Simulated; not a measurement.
## Elastic response of random alloy of the tetragonal HfO2 with Si on Hf sites line, x = 0.25 (96 atoms)

How stiff is random alloy of the tetragonal HfO2 with Si on Hf sites line, x = 0.25 (96 atoms), and how do its levels respond to strain?

Main program and level: unnamed code; Kohn-Sham DFT, PBE, PAW (set soft_2), plane waves.

## (1) The starting structure

The cell holds 96 atoms: 24 Hf, 64 O and 8 Si. Its edges and angles: a = 9.976 Å, b = 9.976 Å, c = 10.277 Å, α = 90.0°, β = 90.0°, γ = 90.0°. It derives from HfO2 (tetragonal HfO2 with Si on Hf sites) and SiO2, repeated 2×2×2. Tetragonal HfO2 with Si on Hf sites: 96 atoms, 8 of 32 Hf sites given to Si at random, cell and internal coordinates interpolated linearly between the end members (Vegard's rule); not relaxed, displaced by a Gaussian of 0.02 Å. Lattice constants are starting values near those of PBE.

Limits known from the start: Sampling is at Γ alone. Spin–orbit coupling is left out, which matters for the levels of the heavy elements.

## (2) Single point at the start

The forces at the start show how far the geometry lies from a minimum of this functional.

Input file input.yaml:

```yaml
crystal:
  lattice:
    - [9.97636, 0.0, 0.0]
    - [0.0, 9.97636, 0.0]
    - [0.0, 0.0, 10.27695]
  atoms:
    - { symbol: Hf, position: [0.25326, 0.37377, 0.12397] }
    - { symbol: Hf, position: [0.24785, 0.12673, 0.37052] }
    - { symbol: O, position: [0.1285, 0.99847, 0.02562] }
    - { symbol: O, position: [0.1245, 0.00293, 0.27099] }
    - { symbol: O, position: [0.37435, 0.99923, 0.47721] }
    - { symbol: O, position: [0.3728, 0.99965, 0.22329] }
    - { symbol: Hf, position: [8.0e-05, 0.12617, 0.12286] }
    - { symbol: Hf, position: [0.00229, 0.37681, 0.37598] }
    - { symbol: O, position: [0.37681, 0.24863, 0.02476] }
    - { symbol: O, position: [0.37312, 0.24946, 0.27603] }
    - { symbol: O, position: [0.12361, 0.2492, 0.47366] }
    - { symbol: O, position: [0.12331, 0.24865, 0.22498] }
    - { symbol: Si, position: [0.24776, 0.37547, 0.62823] }
    - { symbol: Hf, position: [0.25149, 0.12462, 0.87327] }
    - { symbol: O, position: [0.1235, 0.00339, 0.5251] }
    - { symbol: O, position: [0.12372, 0.00038, 0.77909] }
    - { symbol: O, position: [0.37524, 0.00124, 0.97558] }
    - { symbol: O, position: [0.37429, 0.99771, 0.72432] }
    - { symbol: Hf, position: [0.99958, 0.12618, 0.62663] }
    - { symbol: Hf, position: [0.00187, 0.37557, 0.87672] }
    - { symbol: O, position: [0.37349, 0.25251, 0.526] }
    - { symbol: O, position: [0.3744, 0.25098, 0.77485] }
    - { symbol: O, position: [0.12727, 0.25305, 0.97925] }
    - { symbol: O, position: [0.1222, 0.2471, 0.72402] }
    - { symbol: Hf, position: [0.25032, 0.87676, 0.12561] }
    - { symbol: Si, position: [0.24595, 0.62439, 0.37661] }
    - { symbol: O, position: [0.12546, 0.50153, 0.02457] }
    - { symbol: O, position: [0.1246, 0.50037, 0.2758] }
    - { symbol: O, position: [0.3754, 0.50024, 0.47369] }
    - { symbol: O, position: [0.37576, 0.50024, 0.2272] }
    - { symbol: Hf, position: [0.0024, 0.62537, 0.12427] }
    - { symbol: Hf, position: [0.99872, 0.87585, 0.37515] }
    - { symbol: O, position: [0.37431, 0.75009, 0.02379] }
    - { symbol: O, position: [0.3764, 0.7491, 0.27738] }
    - { symbol: O, position: [0.12581, 0.75119, 0.47287] }
    - { symbol: O, position: [0.12534, 0.75148, 0.22314] }
    - { symbol: Si, position: [0.24947, 0.87507, 0.62233] }
    - { symbol: Si, position: [0.25063, 0.6267, 0.87333] }
    - { symbol: O, position: [0.1257, 0.49737, 0.52492] }
    - { symbol: O, position: [0.12176, 0.50225, 0.7758] }
    - { symbol: O, position: [0.37495, 0.49845, 0.97748] }
    - { symbol: O, position: [0.37894, 0.49628, 0.72741] }
    - { symbol: Hf, position: [0.00326, 0.62568, 0.62267] }
    - { symbol: Si, position: [0.00173, 0.87464, 0.87382] }
    - { symbol: O, position: [0.37253, 0.7511, 0.52654] }
    - { symbol: O, position: [0.37375, 0.75104, 0.77277] }
    - { symbol: O, position: [0.12661, 0.75009, 0.97464] }
    - { symbol: O, position: [0.1248, 0.75174, 0.72646] }
    - { symbol: Hf, position: [0.75106, 0.37528, 0.12515] }
    - { symbol: Hf, position: [0.75124, 0.12547, 0.37633] }
    - { symbol: O, position: [0.62438, 0.99512, 0.02702] }
    - { symbol: O, position: [0.62938, 0.00088, 0.27481] }
    - { symbol: O, position: [0.87473, 0.99976, 0.47503] }
    - { symbol: O, position: [0.87275, 0.99896, 0.22306] }
    - { symbol: Hf, position: [0.5005, 0.12441, 0.12596] }
    - { symbol: Hf, position: [0.49965, 0.37698, 0.37542] }
    - { symbol: O, position: [0.87939, 0.2462, 0.02374] }
    - { symbol: O, position: [0.87681, 0.25507, 0.27452] }
    - { symbol: O, position: [0.62509, 0.24955, 0.47759] }
    - { symbol: O, position: [0.62442, 0.25136, 0.22438] }
    - { symbol: Hf, position: [0.74745, 0.37563, 0.62598] }
    - { symbol: Hf, position: [0.75259, 0.12478, 0.8738] }
    - { symbol: O, position: [0.62613, 0.00048, 0.52555] }
    - { symbol: O, position: [0.62485, 0.00233, 0.77572] }
    - { symbol: O, position: [0.87882, 0.00223, 0.97628] }
    - { symbol: O, position: [0.87174, 0.00121, 0.72582] }
    - { symbol: Hf, position: [0.50163, 0.12709, 0.62422] }
    - { symbol: Hf, position: [0.50165, 0.37387, 0.8788] }
    - { symbol: O, position: [0.87233, 0.24647, 0.52179] }
    - { symbol: O, position: [0.87321, 0.24776, 0.77881] }
    - { symbol: O, position: [0.62435, 0.24731, 0.97717] }
    - { symbol: O, position: [0.62382, 0.24752, 0.7267] }
    - { symbol: Hf, position: [0.75125, 0.87413, 0.12774] }
    - { symbol: Hf, position: [0.75026, 0.62824, 0.37598] }
    - { symbol: O, position: [0.62812, 0.50022, 0.02263] }
    - { symbol: O, position: [0.62991, 0.49891, 0.27461] }
    - { symbol: O, position: [0.8736, 0.49959, 0.47547] }
    - { symbol: O, position: [0.8754, 0.50133, 0.22849] }
    [... 12 atom lines left out ...]
    - { symbol: Hf, position: [0.50168, 0.62809, 0.62648] }
    - { symbol: Hf, position: [0.50177, 0.87324, 0.87331] }
    - { symbol: O, position: [0.87211, 0.75247, 0.52451] }
    - { symbol: O, position: [0.87781, 0.74843, 0.77415] }
    - { symbol: O, position: [0.62519, 0.75185, 0.97512] }
    - { symbol: O, position: [0.62542, 0.75003, 0.72534] }
kpoints:
  mp_grid: { grid: [1, 1, 1] }
hamiltonian:
  xc: pbe
scf:
  occupations: { method: fixed }
output:
  forces: true
```

Run with:

```
$ dft run input.yaml --threads 4 --pin off --max-ram 8192MiB --backend cpu --events-out ev --progress --plain --runs-dir out
```

Numbers of over 12 decimals in the logs are rounded to 6 here.

What it wrote:

```text
Engine: dft, aarch64-unknown-linux-gnu
Pseudopotentials: kind: paw
Pseudopotential: Hf, paw, valence charge 26, recommended cutoff 420 eV (normal), Hf.paw
Pseudopotential: O, paw, valence charge 6, recommended cutoff 420 eV (normal), O.paw
Pseudopotential: Si, paw, valence charge 4, recommended cutoff 420 eV (normal), Si.paw
[... 5 lines on functional and potentials left out ...]
Crystal: 96 atoms, lattice volume = 1022.842 Å³
Basis set: ecut = 420 eV, 19959 PW (Γ), exchange–correlation on 144×144×144 points (8 copies of the dense FFT grid, shifted against one another)
Bands: 624, of which v1, the nominal top of the filled ones, is band 520 counted from 1 (519 counted from 0)
Symmetry: 1 space group operations
Space group: P1 (ITA 1), of the structure as read, at distance tolerance 1.0e-4 Å
k-points: 1
[... 7 lines on functional and potentials left out ...]
Initial density: superposition of atomic densities (neutral atoms: chi_scale 0, normalization atom), corrected by the library's trained network
Initial wavefunctions: pseudopotential atomic-orbital guess
Functional: x = pbe(κ = 0.804, μ = 0.219515), c = pbe(β = 0.066725)
SCF iter   1: F=—  HF=-418829.479342 eV  |F-HF|=—  |Δ(HF+E_count)|=         —  Δρ=4.76e-3  dr2=1.69e-1  ethr=1.77e-3  ⟨swp⟩=5.0  Hψ=1712  notcnv=0  defer=102
preconditioner: auto → Resta (q_TF=auto, 2.736 Å⁻¹)  ε∞=5.5  [insulator: Δε(μ)=2.226 eV  Ē_g=17.272 eV  n_scr=356 (ndim 8)  ℏωp=36.6 eV  f_vac=0.045  ε∞_Penn≈5.5]
SCF iter   2: F=—  HF=-418829.470231 eV  |F-HF|=—  |Δ(HF+E_count)|=   9.11e-3  Δρ=2.46e-3  dr2=3.14e-2  ethr=1.63e-5  ⟨swp⟩=2.0  Hψ=1119  notcnv=0  defer=102
SCF iter   3: F=—  HF=-418829.472390 eV  |F-HF|=—  |Δ(HF+E_count)|=   2.16e-3  Δρ=1.05e-3  dr2=9.47e-3  ethr=3.02e-6  ⟨swp⟩=2.0  Hψ=951  notcnv=0  defer=102
SCF iter   4: F=—  HF=-418829.473038 eV  |F-HF|=—  |Δ(HF+E_count)|=   6.48e-4  Δρ=2.84e-4  dr2=8.31e-4  ethr=9.11e-7  ⟨swp⟩=2.0  Hψ=951  notcnv=0  defer=102
SCF iter   5: F=—  HF=-418829.473141 eV  |F-HF|=—  |Δ(HF+E_count)|=   1.02e-4  Δρ=1.70e-4  dr2=2.83e-4  ethr=7.99e-8  ⟨swp⟩=2.0  Hψ=952  notcnv=0  defer=96
SCF iter   6: F=—  HF=-418829.473205 eV  |F-HF|=—  |Δ(HF+E_count)|=   6.47e-5  Δρ=5.55e-5  dr2=3.46e-5  ethr=2.72e-8  ⟨swp⟩=2.0  Hψ=950  notcnv=0  defer=96
SCF iter   7: F=—  HF=-418829.473863 eV  |F-HF|=—  |Δ(HF+E_count)|=   6.58e-4  Δρ=2.74e-5  dr2=7.46e-6  ethr=3.33e-9  ⟨swp⟩=2.0  Hψ=952  notcnv=0  defer=96
SCF iter   8: F=—  HF=-418829.473867 eV  |F-HF|=—  |Δ(HF+E_count)|=   3.46e-6  Δρ=1.01e-5  dr2=1.10e-6  ethr=7.17e-10  ⟨swp⟩=2.0  Hψ=1032  notcnv=0  defer=96
SCF iter   9: F=—  HF=-418829.473867 eV  |F-HF|=—  |Δ(HF+E_count)|=   8.07e-7  Δρ=8.11e-6  dr2=5.95e-7  ethr=1.06e-10  ⟨swp⟩=2.0  Hψ=952  notcnv=0  defer=96
SCF iter  10: F=-418829.473867 eV  HF=-418829.473867 eV  |F-HF|=1.71e-8  |Δ(HF+E_count)|=   4.38e-8  Δρ=1.47e-6  dr2=1.99e-8  ethr=9.62e-12  ⟨swp⟩=4.0  Hψ=2126  notcnv=0
SCF 1 converged in 10 iterations: F = -418829.473867 eV  dr2 = 1.99e-8
  greatest PAW one-centre occupation: 0.999 electrons in one spin orbital (limit 2), on the Hf atom at site 6 (counted from 0), in its partial waves of l = 0
SCF converged after 10 iterations
Free energy (F): -418829.473867 eV
Harris-Foulkes:  -418829.473867 eV  (|F-HF|=1.71e-8)
Internal energy: -418829.473867 eV  (E = F + TS)
E sigma→0 (E₀):  -418829.473867 eV
Fermi energy:    13.426914 eV
--- Per-component energies (eV) ---
  E_band       = 365.350366
  E_kinetic    = 21706.345522
  E_local      = -170837.699215  (includes V_loc(G=0)·N_el)
  E_nonlocal   = -26586.830067
  E_hartree    = 78506.785684
  E_xc         = -12375.305894
  E_vxc        = -12808.238767  (∫ρ·V_xc dr)
  E_paw        = -180475.967855  (= ΣΔE_a)
  E_vpaw       = 31878.045873  (= ΣTr[D̂ρ^β])
  E_aug_tail   = 0.158290  (compensation charges beyond the density's cutoff)
  E_ewald      = -128766.960332
  E_smearing   = -0.000000  (= −TS)
  E_closure    = -0.000000  (closes the sum)
  Σ components = -418829.473867   (vs F -418829.473867, Δ=0.00e0)
--- Forces (eV/Å), atoms counted from 1 ---
  atom   1  Hf    -0.59803302     0.25582799    -0.00164343
  atom   2  Hf    -0.02896479    -0.47647212     1.01422809
  atom   3  O     -0.69318063     0.31856190    -0.52220604
  atom   4  O     -0.42160765    -0.53935930     0.58517739
  atom   5  O     -0.15019914     0.21502369    -0.23659468
  atom   6  O      0.73180135     0.25008090     0.63736644
  atom   7  Hf     0.51292590    -1.03072728     0.40999329
  atom   8  Hf    -0.70903905    -0.50775991     0.17484720
  atom   9  O      0.00343330     0.32106620    -0.05685745
  atom  10  O      0.45691217     0.45924761    -0.37486459
  atom  11  O      0.13122700    -0.04949207     0.51586268
  atom  12  O      0.59339172     0.78154279     0.11592498
  atom  13  Si     0.66032838     0.00460285    -0.22888457
  atom  14  Hf     0.04698282    -0.12943805     0.80057521
[...]
atom  95  O      2.10030755    -2.93029721    -1.34241058
  atom  96  O      2.52904626     2.41673345    -0.79455958
  max |Σ_I F_I| component: 6.62e-5 eV/Å
```

Elapsed: 25 s, on 4 threads of Arm Neoverse V1, shared host; peak memory 1.8 GiB.

Reading the cycles: dr2 is the Hartree energy of the density residual (eV), the measure of convergence; HF is the Harris–Foulkes estimate of the energy, which meets the free energy F at convergence.

The r.m.s. force at the start is 1.1 eV/Å.

## (3) Cell and atoms relaxed

The cell is relaxed with the atoms, since the starting lattice needn't suit this functional.

Input file input.yaml:

```yaml
crystal:
  lattice:
    - [9.97636, 0.0, 0.0]
    - [0.0, 9.97636, 0.0]
    - [0.0, 0.0, 10.27695]
  atoms:
    [... the 96 atom lines of step 2 ...]
kpoints:
  mp_grid: { grid: [1, 1, 1] }
hamiltonian:
  xc: pbe
scf:
  occupations: { method: fixed }
output:
  forces: true
relax:
  f_tol: 0.05
  max_steps: 150
  cell: {}
```

What it wrote:

```text
[...]
Crystal: 96 atoms, lattice volume = 1022.842 Å³
Basis set: ecut = 420 eV, 19959 PW (Γ), exchange–correlation on 144×144×144 points (8 copies of the dense FFT grid, shifted against one another)
Bands: 624, of which v1, the nominal top of the filled ones, is band 520 counted from 1 (519 counted from 0)
Symmetry: 1 space group operations
[...]
k-points: 1
[...]
SCF iter   1: F=—  HF=-418829.479342 eV  |F-HF|=—  |Δ(HF+E_count)|=         —  Δρ=4.76e-3  dr2=1.69e-1  ethr=1.77e-3  ⟨swp⟩=5.0  Hψ=1712  notcnv=0  defer=102
[...]
SCF iter  10: F=-418829.473867 eV  HF=-418829.473867 eV  |F-HF|=1.73e-8  |Δ(HF+E_count)|=   4.38e-8  Δρ=1.47e-6  dr2=1.99e-8  ethr=9.62e-12  ⟨swp⟩=4.0  Hψ=2126  notcnv=0
SCF 1 converged in 10 iterations: F = -418829.473867 eV  dr2 = 1.99e-8
[...]
relax step   1: F+E_penalty+E_count = -418829.47386747 eV  Δ(F+E_penalty+E_count) = +0.000e0 eV  max|allowed force component| = 2.953e0 eV/Å  Δτ_max = 0.0000 Å  P = +2.058 GPa  Ω = 1022.842 Å³  (10 SCF iters, dr2 threshold 1.00e-7 eV, accepted)
[... from here on, the SCF cycles and remarks between the steps are left out ...]
relax step   2: F+E_penalty+E_count = -418841.05740373 eV  Δ(F+E_penalty+E_count) = -1.158e1 eV  max|allowed force component| = 2.037e0 eV/Å  Δτ_max = 0.1964 Å  P = -5.780 GPa  Ω = 1041.808 Å³  energy of the carried Pulay correction = -9.769e-2 eV  (9 SCF iters, dr2 threshold 9.60e-6 eV, accepted)
relax step   3: F+E_penalty+E_count = -418851.89103655 eV  Δ(F+E_penalty+E_count) = -1.083e1 eV  max|allowed force component| = 1.618e0 eV/Å  Δτ_max = 0.1910 Å  P = -1.699 GPa  Ω = 1026.781 Å³  energy of the carried Pulay correction = -2.044e-2 eV  (8 SCF iters, dr2 threshold 9.60e-6 eV, accepted)
relax step   4: F+E_penalty+E_count = -418856.99421205 eV  Δ(F+E_penalty+E_count) = -5.103e0 eV  max|allowed force component| = 9.819e-1 eV/Å  Δτ_max = 0.2000 Å  P = -0.179 GPa  Ω = 1027.003 Å³  energy of the carried Pulay correction = -2.159e-2 eV  (8 SCF iters, dr2 threshold 9.60e-6 eV, accepted)
relax step   5: F+E_penalty+E_count = -418859.88073964 eV  Δ(F+E_penalty+E_count) = -2.887e0 eV  max|allowed force component| = 8.297e-1 eV/Å  Δτ_max = 0.1933 Å  P = +0.148 GPa  Ω = 1034.028 Å³  energy of the carried Pulay correction = -5.783e-2 eV  (8 SCF iters, dr2 threshold 9.60e-6 eV, accepted)
relax step   6: F+E_penalty+E_count = -418860.99054835 eV  Δ(F+E_penalty+E_count) = -1.110e0 eV  max|allowed force component| = 7.379e-1 eV/Å  Δτ_max = 0.2000 Å  P = +0.341 GPa  Ω = 1035.421 Å³  energy of the carried Pulay correction = -6.499e-2 eV  (7 SCF iters, dr2 threshold 9.60e-6 eV, accepted)
relax step   7: F+E_penalty+E_count = -418861.65318287 eV  Δ(F+E_penalty+E_count) = -6.626e-1 eV  max|allowed force component| = 6.006e-1 eV/Å  Δτ_max = 0.2000 Å  P = +0.143 GPa  Ω = 1039.175 Å³  energy of the carried Pulay correction = -8.423e-2 eV  (7 SCF iters, dr2 threshold 9.60e-6 eV, accepted)
relax step   8: F+E_penalty+E_count = -418861.99298652 eV  Δ(F+E_penalty+E_count) = -3.398e-1 eV  max|allowed force component| = 2.387e-1 eV/Å  Δτ_max = 0.2000 Å  P = +0.168 GPa  Ω = 1040.689 Å³  energy of the carried Pulay correction = -9.197e-2 eV  (7 SCF iters, dr2 threshold 9.60e-6 eV, accepted)
relax step   9: F+E_penalty+E_count = -418861.98044660 eV  Δ(F+E_penalty+E_count) = +1.254e-2 eV  max|allowed force component| = 9.126e-1 eV/Å  Δτ_max = 0.1949 Å  P = -0.203 GPa  Ω = 1044.466 Å³  energy of the carried Pulay correction = -1.112e-1 eV  (8 SCF iters, dr2 threshold 3.56e-6 eV, accepted)
relax step  10: F+E_penalty+E_count = -418862.15579503 eV  Δ(F+E_penalty+E_count) = -1.753e-1 eV  max|allowed force component| = 1.955e-1 eV/Å  Δτ_max = 0.2000 Å  P = -0.155 GPa  Ω = 1047.082 Å³  energy of the carried Pulay correction = -1.245e-1 eV  (8 SCF iters, dr2 threshold 9.60e-6 eV, accepted)
relax step  11: F+E_penalty+E_count = -418862.19775972 eV  Δ(F+E_penalty+E_count) = -4.196e-2 eV  max|allowed force component| = 4.973e-2 eV/Å  Δτ_max = 0.0929 Å  P = +0.057 GPa  Ω = 1044.426 Å³  energy of the carried Pulay correction = -1.110e-1 eV  (7 SCF iters, dr2 threshold 2.39e-6 eV, accepted)
relax step  12: F+E_penalty+E_count = -418862.19592391 eV  Δ(F+E_penalty+E_count) = +1.836e-3 eV  max|allowed force component| = 2.739e-2 eV/Å  Δτ_max = 0.0372 Å  P = -0.016 GPa  Ω = 1045.464 Å³  energy of the carried Pulay correction = -1.163e-1 eV  (9 SCF iters, dr2 threshold 3.31e-8 eV, accepted)
relax step  13: F+E_penalty+E_count = -418862.37434800 eV  Δ(F+E_penalty+E_count) = -1.784e-1 eV  max|allowed force component| = 2.819e-2 eV/Å  Δτ_max = 0.0000 Å  P = +0.224 GPa  Ω = 1045.464 Å³  stress off target by 4.63e-1 GPa  SCF on the basis re-selected at this cell (its energy is not comparable with the rows above)  (7 SCF iters)
relax step  14: F+E_penalty+E_count = -418862.37111223 eV  Δ(F+E_penalty+E_count) = +3.236e-3 eV  max|allowed force component| = 1.993e-2 eV/Å  Δτ_max = 0.0115 Å  P = +0.020 GPa  Ω = 1046.925 Å³  energy of the carried Pulay correction = -7.072e-3 eV  (7 SCF iters, dr2 threshold 5.36e-7 eV, accepted)
relax step  15: F+E_penalty+E_count = -418862.38205385 eV  Δ(F+E_penalty+E_count) = -1.094e-2 eV  max|allowed force component| = 1.989e-2 eV/Å  Δτ_max = 0.0000 Å  P = +0.025 GPa  Ω = 1046.925 Å³  stress off target by 5.27e-2 GPa  SCF on the basis re-selected at this cell (its energy is not comparable with the rows above)  (6 SCF iters)
relax step  16: F+E_penalty+E_count = -418862.38148418 eV  Δ(F+E_penalty+E_count) = +5.697e-4 eV  max|allowed force component| = 7.119e-3 eV/Å  Δτ_max = 0.0071 Å  P = +0.008 GPa  Ω = 1047.134 Å³  energy of the carried Pulay correction = -9.696e-4 eV  (8 SCF iters, dr2 threshold 6.94e-9 eV, accepted)
relax step  17: F+E_penalty+E_count = -418862.38264227 eV  Δ(F+E_penalty+E_count) = -1.158e-3 eV  max|allowed force component| = 7.129e-3 eV/Å  Δτ_max = 0.0000 Å  P = +0.008 GPa  Ω = 1047.134 Å³  stress off target by 2.22e-2 GPa  SCF on the basis re-selected at this cell (its energy is not comparable with the rows above)  (4 SCF iters)
[...]
SCF converged after 4 iterations
Free energy (F): -418862.382642 eV
[...]
Internal energy: -418862.382642 eV  (E = F + TS)
E sigma→0 (E₀):  -418862.382642 eV
Fermi energy:    12.996748 eV
[...]
--- Forces (eV/Å), atoms counted from 1 ---
  atom   1  Hf    -0.00299608    -0.00040706    -0.00263575
  atom   2  Hf    -0.00371059    -0.00012039     0.00007604
  atom   3  O     -0.00298790     0.00093799     0.00341506
  atom   4  O      0.00091796     0.00015248     0.00220499
  atom   5  O      0.00063816    -0.00120671    -0.00116836
  atom   6  O      0.00214478     0.00041314     0.00077200
  atom   7  Hf     0.00227354    -0.00197525    -0.00238975
  atom   8  Hf    -0.00041810    -0.00152418    -0.00025337
  atom   9  O      0.00076407     0.00049755     0.00186184
  atom  10  O      0.00105338     0.00159732     0.00179299
  atom  11  O      0.00058796     0.00027746    -0.00003804
  atom  12  O      0.00040788    -0.00057291     0.00074901
  atom  13  Si    -0.00163392    -0.00114324    -0.00051434
  atom  14  Hf     0.00159768     0.00318728    -0.00135757
[...]
atom  95  O     -0.00290280     0.00038935     0.00145879
  atom  96  O     -0.00060124    -0.00046747     0.00045681
  max |Σ_I F_I| component: 9.06e-6 eV/Å
--- Stress (GPa, compression-positive) ---
        0.007873      -0.000689       0.009631
       -0.000689       0.005042       0.007784
        0.009632       0.007784       0.012516
  P = ⅓ Tr σ = 0.0085 GPa (0.085 kbar)
--- Relaxed structure (14 steps of the walk, 14 accepted, 3 SCFs on fresh bases) ---
  F+E_penalty+E_count = -418862.38264227 eV   max|allowed force component| = 7.129e-3 eV/Å   (the final SCF, on the basis selected at the relaxed cell)
  cell:  # Å, volume = 1047.1341 Å³
    - [10.026661, -0.070952, 0.083471]
    - [-0.070952, 9.917640, 0.071880]
    - [0.085986, 0.074046, 10.532019]
  atoms:
    - { symbol: Hf, position: [0.277332, 0.390483, 0.134775] }
    - { symbol: Hf, position: [0.241153, 0.143684, 0.375363] }
    - { symbol: O, position: [0.106730, 0.963330, 0.005967] }
    - { symbol: O, position: [0.136309, 0.016170, 0.260746] }
[...]
- { symbol: O, position: [0.617547, 0.779188, 0.695737] }
```

The job ended after 6.9 min (4 threads; peak memory 1.9 GiB; 26 min of CPU time).

The relaxation converged after 14 steps, with a largest force component of 0.0071 eV/Å.

[end of part 1 of 3]

[Logs are printed without paths, hosts, clocks, repeated set-up lines and the standing remarks that a program may print on its own settings, such as how far it seeks lower states.]

[Hosts, paths, dates, database ids (printed as entryN), source tags and the programs' standing remarks are cut or masked in the printed files.]
